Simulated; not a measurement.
An input for the program (BaNaLaWO6 (F-43m)):

```yaml
crystal:
  lattice:
    - [0.0, 4.32373871, 4.32373871]
    - [4.32373871, 0.0, 4.32373871]
    - [4.32373871, 4.32373871, 0.0]
  atoms:
    - { symbol: Na, position: [0.75, 0.75, 0.75] }
    - { symbol: Ba, position: [0.25, 0.25, 0.25] }
    - { symbol: La, position: [0.0, 0.0, 0.0] }
    - { symbol: W, position: [0.5, 0.5, 0.5] }
    - { symbol: O, position: [0.7244845028, 0.2755154972, 0.2755154972] }
    - { symbol: O, position: [0.2755154972, 0.7244845028, 0.7244845028] }
    - { symbol: O, position: [0.7244845028, 0.7244845028, 0.2755154972] }
    - { symbol: O, position: [0.2755154972, 0.2755154972, 0.7244845028] }
    - { symbol: O, position: [0.2755154972, 0.7244845028, 0.2755154972] }
    - { symbol: O, position: [0.7244845028, 0.2755154972, 0.7244845028] }
kpoints:
  mp_grid: { grid: [4, 4, 4] }
hamiltonian:
  xc: pbe
  pseudopotentials: { kind: paw, paw: { folder: soft_1 } }
scf:
  occupations: { method: fixed }
gw:
  n_empty_bands: 262
  ecut_chi: 150
  qp_bands: [v1, c1]
  qp_kpoints: []
  bse:
    transition_bands: [v18, c7]
    qp_source: scissors
    spin: both
    broadening: 0.15
    e_max: 10
    de: 0.1
    n_excitons: 12
    scissors: 1.227
```

```sh
dft run input.yaml --threads 2 --pin off --max-ram 92160MiB --backend cuda --events-out ev --progress --plain --runs-dir out --devices 1 --max-vram 13GiB
```

How long will it take on 1 × NVIDIA H100 80GB HBM3 (shared by 6 runs) with 2 threads of AMD EPYC 7R13 (Zen 3), shared host, and how much memory?

It took 91 s; on shared hardware allow 45 s to 3 min. Peak host memory was 2.3 GiB. The sizes that set the cost: 3143 plane waves a state, 8 irreducible k points, 302 bands summed, 645 plane waves in the screening, 8082 rows in the electron-hole matrix and 11 SCF cycles.

The kernel grows as the square of the matrix size, and full diagonalisation as its cube.

[Paths, hosts, dates, memory and timing lines, banners, echoed tables and standing remarks are left out of the program output.]

[Logs are printed without paths, hosts, clocks, repeated set-up lines and the standing remarks that a program may print on its own settings, such as how far it seeks lower states.]

[Runs of the session that timed out or met a known fault of the program may be left out.]

[Cells called generated may have been cut or substituted from an entry of the Crystallography Open Database or the Materials Project.]

[Hosts, paths, dates, database ids (printed as entryN), source tags and the programs' standing remarks are cut or masked in the printed files.]
